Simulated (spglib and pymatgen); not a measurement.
Simulated powder pattern, Fe Kα, λ = 1.93735 Å (kinematic, ideal powder, no thermal factors, no anomalous dispersion; the 14 strongest lines at most, above 1 %, up to 2θ = 90°):

```csv
2θ (°),I/Imax (%)
27.20,8.1
31.51,2.2
45.16,56
53.52,100
56.10,19
72.56,2.2
74.76,1.0
83.37,21
89.72,34
```

**Question.** Which structure gives this pattern?
A) ErInCu4, F-43m (No. 216), a = b = c = 7.1359 Å, α = β = γ = 90.00°
B) YInCu4, F-43m (No. 216), a = b = c = 7.1779 Å, α = β = γ = 90.00°
C) Er3(In2Co)2, P-6 (No. 174), a = b = 7.8163 Å, c = 3.5834 Å, α = β = 90.00°, γ = 120.00°

**Answer.** A, ErInCu4, F-43m (No. 216), a = b = c = 7.1359 Å, α = β = γ = 90.00°

Other candidates: YInCu4, DFT-relaxed, Materials Project mp-1071645; Er3(In2Co)2, DFT-relaxed, Materials Project mp-1205952.

The structure is the DFT-relaxed one (GGA, GGA+U or r2SCAN) of Materials Project entry mp-1206262. By spglib and pymatgen, symprec 0.01 Å.
